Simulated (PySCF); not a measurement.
Gas-phase reaction: 3 GeHF3 = GeH3 + 3 F + 2 GeF3

Energies from PySCF (xtb for GFN2), thermal terms from the rigid-rotor harmonic-oscillator model, ideal gas at 1 bar. † marks an energy on the PBE0/def2-TZVP geometry and frequencies; other levels use their own. MP2 and CCSD(T) freeze the core. Open shells (unrestricted): GeH3 (multiplicity 2), F (multiplicity 2, electronic degeneracy 6), GeF3 (multiplicity 2); the rest are closed-shell singlets. GFN2 has no spin-polarisation term. Spin-orbit splitting is ignored; it lowers the true energy and changes the entropy of F. B3LYP is the form with VWN-RPA correlation. Ge: all electrons, no relativistic terms. GeHF3, GeH3, GeF3: computed as isolated molecules; such fragments, hydroxides, amides, oligomers or adducts are transient or little studied in the gas. MP2 isn't extrapolated to the basis-set limit; its ΔH°(298 K) is 1645.9 kJ in def2-SVP and 1725.0 kJ in def2-TZVPP. CCSD(T) isn't extrapolated to the basis-set limit; its ΔH°(298 K) is 1558.2 kJ in def2-SVP and 1632.9 kJ in def2-TZVPP. The harmonic model lacks anharmonicity and excited electronic states, which grow with temperature; levels with a mode under 35 cm⁻¹ are left out.

ΔH° and ΔS° at 298 K: B3LYP/def2-TZVP† 1577 kJ, 427 J/K; CCSD(T)/def2-TZVPP† 1633 kJ, 427 J/K; GFN2-xTB 1462 kJ, 440 J/K; MP2/def2-SVP† 1646 kJ, 427 J/K; PBE0/def2-QZVP† 1587 kJ, 427 J/K; PBE0/def2-SVP† 1577 kJ, 427 J/K.

Task: With the heat capacities included, give log10 K (1 bar) at 500, 600, 1800, 2000, 2500 K from B3LYP/def2-TZVP†, CCSD(T)/def2-TZVPP†, GFN2-xTB, MP2/def2-SVP†, PBE0/def2-QZVP†, PBE0/def2-SVP†.

Result: 
| T (K) | B3LYP/def2-TZVP† | CCSD(T)/def2-TZVPP† | GFN2-xTB | MP2/def2-SVP† | PBE0/def2-QZVP† | PBE0/def2-SVP† |
|---|---|---|---|---|---|---|
| 500 | -142.4 | -148.2 | -129.7 | -149.6 | -143.4 | -142.4 |
| 600 | -114.9 | -119.7 | -104.2 | -120.9 | -115.7 | -114.9 |
| 1800 | -23.3 | -24.9 | -19.5 | -25.3 | -23.6 | -23.3 |
| 2000 | -18.8 | -20.2 | -15.3 | -20.6 | -19.0 | -18.8 |
| 2500 | -10.6 | -11.8 | -7.7 | -12.0 | -10.8 | -10.6 |
